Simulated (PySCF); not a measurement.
Gas-phase reaction: SnH3Cl + H2 ⇌ SnH4 + HCl

Energies from PySCF, thermal terms from the rigid-rotor harmonic-oscillator model, ideal gas at 1 bar. † marks an energy on the PBE0/def2-TZVP geometry and frequencies. CCSD(T) freezes the core. All species are closed-shell singlets. B3LYP is the form with VWN-RPA correlation. Sn: scalar-relativistic def2 core potential, no spin-orbit coupling. SnH3Cl: computed as isolated molecules; such fragments, hydroxides, amides, oligomers or adducts are transient or little studied in the gas. CCSD(T) isn't extrapolated to the basis-set limit; its ΔH°(298 K) is 57.8 kJ in def2-SVP and 64.6 kJ in def2-TZVPP. The harmonic model lacks anharmonicity and excited electronic states, which grow with temperature; levels with a mode under 35 cm⁻¹ are left out.

ΔH° and ΔS° at 298 K: B3LYP/def2-TZVP† 72 kJ, 9 J/K; BLYP/def2-TZVP† 73 kJ, 9 J/K; CCSD(T)/def2-TZVPP† 65 kJ, 9 J/K; M06-2X/def2-TZVP† 95 kJ, 9 J/K.

Task: With the heat capacities included, give log10 K (1 bar) at 600, 800, 1000, 1200, 2500 K from B3LYP/def2-TZVP†, BLYP/def2-TZVP†, CCSD(T)/def2-TZVPP†, M06-2X/def2-TZVP†.

Result: 
```csv
T (K),B3LYP/def2-TZVP†,BLYP/def2-TZVP†,CCSD(T)/def2-TZVPP†,M06-2X/def2-TZVP†
600,-5.9,-6.0,-5.3,-7.9
800,-4.4,-4.5,-3.9,-5.9
1000,-3.5,-3.6,-3.2,-4.7
1200,-2.9,-3.0,-2.6,-3.9
2500,-1.4,-1.5,-1.3,-1.9
```
